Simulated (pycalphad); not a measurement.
Source of the numbers: pycalphad with the COST 507 light-alloy database (1999); pressure 1 atm. No gas phase is included, though pure Al would boil below 2627 °C. These are 1990s assessments: newer ones move some temperatures and phases. Amounts are mole fractions of atoms.

Question: Give the equilibrium state of W-12.7Al (at.%) at 2627 °C.

Answer: BCC_A2, fraction 0.858, with 4.9 Al at.%; LIQUID, fraction 0.142, with 60.0 Al at.%.

Question: Give the equilibrium state of W-12.7Al (at.%) at 1577 °C.

Answer: 
```
T = 1850.00 K, P = 101325 Pa, N = 1 mol of atoms
G = -110025 J/mol, H = 42894 J/mol, S = 82.66 J/(mol K)  (SER reference)
chemical potentials (J/mol): W -108954, Al -117389
phase             fraction       x(W)      x(Al)
BCC_A2              0.9633     0.8935     0.1065
AL2W                0.0367     0.3333     0.6667
```

Database names, with the compositions (at.%) that they take in these runs: AL2W: Al 67 W 33. BCC_A2 is bcc.
